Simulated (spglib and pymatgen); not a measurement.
Total pair distribution g(r) of the ideal crystal, all pairs weighted alike, broadened by a Gaussian of σ = 0.08 Å:

```
r (Å) | g(r)
      1.6 |  0.00
      1.7 |  0.03
      1.8 | ##### 0.48
      1.9 | ##################### 2.19
      2.0 | ########################## 2.62
      2.1 | ######## 0.82
      2.2 | # 0.07
      2.3 | # 0.08
      2.4 | ##### 0.56
      2.5 | ########## 1.05
      2.6 | ########## 1.02
      2.7 | ################# 1.75
      2.8 | ############################## 3.06
      2.9 | ######################## 2.40
      3.0 | ########## 0.99
      3.1 | ####### 0.67
      3.2 | ###### 0.59
      3.3 | ####### 0.76
      3.4 | ########### 1.11
      3.5 | ######## 0.81
      3.6 | ### 0.34
      3.7 | ### 0.28
      3.8 | ###### 0.62
      3.9 | ########## 1.03
      4.0 | ######### 0.94
      4.1 | ######## 0.79
      4.2 | ####### 0.73
      4.3 | ####### 0.71
      4.4 | ######### 0.87
      4.5 | ############ 1.23
      4.6 | ################ 1.65
      4.7 | ################# 1.73
      4.8 | ################ 1.68
      4.9 | ############# 1.28
      5.0 | ######### 0.87
      5.1 | ######## 0.80
      5.2 | ###### 0.57
      5.3 | #### 0.44
      5.4 | ##### 0.52
      5.5 | ########## 1.05
      5.6 | ################# 1.70
      5.7 | ############ 1.27
      5.8 | ########## 1.03
      5.9 | ########## 1.02
      6.0 | ########## 0.99
```

Task: To which candidate does the pair distribution belong?
A. PbSO3, Pnma (No. 62), a = 8.0540 Å, b = 5.5703 Å, c = 6.9071 Å, α = β = γ = 90.00°
B. PbCO3, P2₁/c (No. 14), a = 5.2602 Å, b = 8.5654 Å, c = 6.2813 Å, α = γ = 90.00°, β = 90.08°
C. MnPbO3, C2/c (No. 15), a = 5.6078 Å, b = 9.6814 Å, c = 13.8559 Å, α = γ = 90.00°, β = 92.10°
D. CaPbO3, Pnma (No. 62), a = 5.9280 Å, b = 8.1782 Å, c = 5.6780 Å, α = β = γ = 90.00°

Result: C, MnPbO3, C2/c (No. 15), a = 5.6078 Å, b = 9.6814 Å, c = 13.8559 Å, α = γ = 90.00°, β = 92.10°

Other candidates: CaPbO3, DFT-relaxed, Materials Project mp-20079; PbCO3, DFT-relaxed, Materials Project mp-1105697; PbSO3, DFT-relaxed, Materials Project mp-20507.

Structure: Materials Project mp-510672, relaxed with DFT. Analysis: spglib and pymatgen, 0.01 Å.
